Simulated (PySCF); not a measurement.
Gas-phase reaction: SnHCl + H2 ⇌ SnH3Cl

Computed with PySCF (xtb for GFN2) and rigid-rotor harmonic-oscillator thermochemistry at 1 bar. † marks an energy on the PBE0/def2-TZVP geometry and frequencies; other levels use their own. MP2 freezes the core. All species are closed-shell singlets. Sn: scalar-relativistic def2 core potential, no spin-orbit coupling. SnHCl, SnH3Cl: computed as isolated molecules; such fragments, hydroxides, amides, oligomers or adducts are transient or little studied in the gas. MP2 isn't extrapolated to the basis-set limit.

| level | ΔH°(298 K), kJ |
|---|---|
| BLYP/def2-TZVP† | … |
| GFN2-xTB | 77 |
| HF/def2-TZVP† | -43 |
| MP2/def2-TZVPP† | -36 |
| PBE/def2-SVP | … |
| PBE/def2-TZVP† | -21 |
| PBE0/def2-SVP† | -44 |
| PBE0/def2-TZVP | -39 |
| LDA/def2-TZVP† | -60 |
| ωB97M-V/def2-TZVP† | … |
| ωB97X-V/def2-TZVP† | … |

Problem. What belongs in the gaps?

Solution. 
- BLYP/def2-TZVP†, ΔH°(298 K), kJ: 7
- PBE/def2-SVP, ΔH°(298 K), kJ: -27
- ωB97M-V/def2-TZVP†, ΔH°(298 K), kJ: -40
- ωB97X-V/def2-TZVP†, ΔH°(298 K), kJ: -49
